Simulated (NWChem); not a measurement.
System: C3H3F3; SMILES F/C=C\C(F)F

```xyz
9

F      0.6805     2.1075     0.0000
C     -0.5661     1.6006     0.0000
C     -0.8043     0.2943     0.0000
C      0.2675    -0.7425     0.0000
F      0.1317    -1.5487     1.1008
F      0.1317    -1.5487    -1.1008
H     -1.3245     2.3772     0.0000
H     -1.8308    -0.0573     0.0000
H      1.2778    -0.3257     0.0000
```
Atoms are numbered in this order, from 1.

Computed with NWChem. Pople sets run with spherical d functions. The geometry was optimised at B3LYP/6-31G* (spherical d). Ions are spin-unrestricted doublets at the neutral geometry; other ion states weren't tried.

**Question.** Among these, which level gives the highest value of “−ε(HOMO) (eV)”?
(A) B3LYP/6-31G*
(B) r2SCAN/6-31G*
(C) M06-2X/6-31G*
(D) Hartree-Fock/6-31G*

**Answer.** D, Hartree-Fock/6-31G*. Values: r2SCAN/6-31G* 6.93; B3LYP/6-31G* 7.67; M06-2X/6-31G* 9.35; Hartree-Fock/6-31G* 11.01
